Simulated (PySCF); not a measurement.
Gas-phase reaction: 3 CH₂CF₂ + 2 F₂ → C₂H₆ + 2 C₂F₅

Computed with PySCF and rigid-rotor harmonic-oscillator thermochemistry at 1 bar. † marks an energy on the PBE0/def2-TZVP geometry and frequencies; other levels use their own. 6-31G* has spherical d functions here. Open shells (unrestricted): C₂F₅ (multiplicity 2); the rest are closed-shell singlets. C₂F₅: computed as isolated molecules; such fragments, hydroxides, amides, oligomers or adducts are transient or little studied in the gas.

HF/6-31G* gives ΔH°(298 K) = -1077 kJ.

What do PBE0/def2-TZVP, ωB97X-V/def2-TZVP†, r2SCAN/def2-TZVP† give?

PBE0/def2-TZVP: -878 kJ; ωB97X-V/def2-TZVP†: -880 kJ; r2SCAN/def2-TZVP†: -885 kJ. For scale, ΔH°(298 K) is -1077 kJ at this level, -850 kJ at ωB97M-V/def2-TZVP†, and runs from -1077 to -730 kJ over the 18 levels computed († marks an energy on the PBE0/def2-TZVP geometry).
